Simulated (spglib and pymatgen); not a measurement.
**TiNi structure problem**

This cell was written in a non-standard basis with a shifted origin.

```xyz
2
Lattice="4.0518 -1.1576 0.3168 3.2156 -3.7462 1.5531 -2.1281 -0.3038 -2.0754" Properties=species:S:1:pos:R:3 pbc="T T T"
Ni     2.8539    -2.4437    -1.0931
Ti     4.4617    -4.3168    -0.3165
```

Problem. What is the symmetry of this crystal? Give space group, standard cell and sites.

Solution. Cubic, point group m-3m, Pearson symbol cP2, CsCl type structure; the primitive cell holds 2 atoms. Sites, in one of the equivalent choices of origin:

Space group Pm-3m (No. 221); a = b = c = 2.988 Å, α = β = γ = 90.00°

```tsv
atom	site	symmetry	x	y	z
Ti	1b	m-3m	0.5000	0.5000	0.5000
Ni	1a	m-3m	0.0000	0.0000	0.0000
```

Coordinates from mp-571 of the Materials Project (computed, not measured). Analysis: spglib and pymatgen, 0.01 Å.
